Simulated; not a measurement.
We look at the energy change on adding H to slab B from H2 (gas). Reaction: cell B + 1/2 H2 (gas) → cell A. The sign is products less reactants.

Cell A: a slab of TaN (rock salt, Fm-3m) cut along (100), 11 atoms, square cell of 3.12 Å (9.8 Å²), symmetry P4mm, 11.0 Å thick under 15 Å of vacuum, in-plane vectors held at the crystal's; planes from bottom to top: TaN × 4 | Ta | N | H, its two faces unlike (dipole correction applied); added, foreign or displaced atoms, above the top plane: NH bound through N to 4 Ta at 2.39 Å; partly filled levels (a metallic host or states in the gap) with PBE; against B it holds H more, on a cell with two atoms a plane; spin state with PBE: no moments, k-point mesh 10×10×1.
```
CELL_PARAMETERS angstrom
      3.12346     0.00000     0.00000
      0.00000     3.12346     0.00000
      0.00000     0.00000    25.85615
ATOMIC_POSITIONS crystal
  Ta 0.00000 0.00000 0.30935
  N  0.50000 0.50000 0.29465
  N  0.00000 0.00000 0.39200
  Ta 0.50000 0.50000 0.38447
  Ta 0.00000 0.00000 0.47894
  N  0.50000 0.50000 0.47157
  N  0.00000 0.00000 0.56322
  Ta 0.50000 0.50000 0.55818
  Ta 0.00000 0.00000 0.64344
  N  0.50000 0.50000 0.67852
  H  0.50000 0.50000 0.71869
```

Cell B: a slab of TaN (rock salt, Fm-3m) cut along (100), 10 atoms, square cell of 3.12 Å (9.8 Å²), symmetry P4/mmm, 9.2 Å thick under 16 Å of vacuum, in-plane vectors held at the crystal's; planes from bottom to top: TaN × 5; all atoms within 0.5 Å of the crystal's sites, so no reconstruction; partly filled levels (a metallic host or states in the gap) with PBE; spin state with PBE: run without spin, k-point mesh 10×10×1.
```
CELL_PARAMETERS angstrom
      3.12346     0.00000     0.00000
      0.00000     3.12346     0.00000
      0.00000     0.00000    24.83448
ATOMIC_POSITIONS crystal
  Ta 0.00000 0.00000 0.32877
  N  0.50000 0.50000 0.31522
  N  0.00000 0.00000 0.41236
  Ta 0.50000 0.50000 0.40929
  Ta 0.00000 0.00000 0.50000
  N  0.50000 0.50000 0.50000
  N  0.00000 0.00000 0.58764
  Ta 0.50000 0.50000 0.59071
  Ta 0.00000 0.00000 0.67123
  N  0.50000 0.50000 0.68478
```

Reference: an isolated H2 molecule (singlet) in a box of 11 × 11 × 13 Å.

Plane-wave PAW calculations with the program, its default PAW set, cutoff 420 eV, 500 eV for r2SCAN. The structures are at rest with PBE, within the held lattices; other levels are single points on them. Neutral cells; Fermi-Dirac smearing of at most 0.05 eV in the solids, energies taken to zero width. The lattices are those relaxed with PBE, so at other levels the solids can be strained, which adds to the spread. A dispersion term (D3(BJ), or D4 for r2SCAN) was computed beside these levels and is taken off wherever the name lacks it. Static lattices, no vibrational contributions. Cells are local rest points, mostly with their start's symmetry. The runs are scalar-relativistic, without spin-orbit coupling. Values are for these cell sizes. Cell A has symmetry P4mm and got no random move, so less symmetric positions, which may lie lower, weren't tried.

Predict the value from r2SCAN.

0.43 eV, for cell B + 1/2 H2 (gas) → cell A.

What do the other levels give, and how wide is the spread?


| Method | value (eV) | less r2SCAN |
|---|---|---|
| PBE | 0.38 | -0.05 |

The levels span only 0.05 eV, too little to tell them apart.
